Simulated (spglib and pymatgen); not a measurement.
**VAgO3: a form to analyse**

This cell was written in a non-standard basis with a shifted origin.

```cif
data_Ag4O12V4
_chemical_formula_sum 'Ag4 O12 V4'
_space_group_name_H-M_alt 'P 1'
_space_group_IT_number 1
_cell_length_a 17.76119
_cell_length_b 9.16997
_cell_length_c 10.58657
_cell_angle_alpha 132.850
_cell_angle_beta 24.038
_cell_angle_gamma 151.948
loop_
_space_group_symop_operation_xyz
  'x, y, z'
loop_
_atom_site_label
_atom_site_type_symbol
_atom_site_fract_x
_atom_site_fract_y
_atom_site_fract_z
_atom_site_occupancy
Ag1 Ag 0.12596 0.00208 0.68063 1
Ag2 Ag 0.22356 0.63828 0.31683 1
Ag3 Ag 0.92626 0.02528 0.70383 1
Ag4 Ag 0.67356 0.81738 0.49593 1
O1 O 0.79546 0.21178 0.89033 1
O2 O 0.41376 0.34628 0.02483 1
O3 O 0.32506 0.96198 0.64053 1
O4 O 0.48486 0.01408 0.69263 1
O5 O 0.93306 0.30078 0.97933 1
O6 O 0.55416 0.42678 0.10533 1
O7 O 0.63996 0.11428 0.79283 1
O8 O 0.86476 0.63138 0.30993 1
O9 O 0.71036 0.52208 0.20063 1
O10 O 0.26536 0.32778 0.00633 1
O11 O 0.02396 0.68218 0.36073 1
O12 O 0.08196 0.31228 0.99083 1
V1 V 0.99436 0.43578 0.11433 1
V2 V 0.54656 0.21888 0.89743 1
V3 V 0.35306 0.20548 0.88403 1
V4 V 0.80426 0.41888 0.09743 1
```

Problem. What is the symmetry of this crystal? Give space group, standard cell and sites.

Solution. Monoclinic, point group m, Pearson symbol mS40; the primitive cell holds 20 atoms. Sites, in one of the equivalent choices of origin:

Space group Cm (No. 8); a = 17.989 Å, b = 3.570 Å, c = 8.008 Å, α = γ = 90.00°, β = 104.53°

```tsv
atom	site	symmetry	x	y	z
V	2a	m	0.1789	0.5000	0.5627
V	2a	m	0.1267	0.0000	0.2274
V	2a	m	0.3202	0.0000	0.4343
V	2a	m	0.3690	0.5000	0.7697
Ag	2a	m	0.2470	0.5000	0.0413
Ag	2a	m	0.4997	0.5000	0.5019
Ag	2a	m	0.0473	0.5000	0.8648
Ag	2a	m	0.4497	0.0000	0.1310
O	2a	m	0.3482	0.0000	0.7058
O	2a	m	0.2595	0.0000	0.2328
O	2a	m	0.0913	0.5000	0.5986
O	2a	m	0.3778	0.5000	0.9856
O	2a	m	0.1493	0.5000	0.2867
O	2a	m	0.1191	0.0000	0.0119
O	2a	m	0.1884	0.0000	0.4939
O	2a	m	0.2402	0.5000	0.7590
O	2a	m	0.3085	0.5000	0.4967
O	2a	m	0.0333	0.0000	0.2386
O	2a	m	0.4629	0.5000	0.7604
O	2a	m	0.4079	0.0000	0.3997
```

Coordinates from mp-559736 of the Materials Project (computed, not measured). (spglib and pymatgen; tolerance 0.01 Å.)
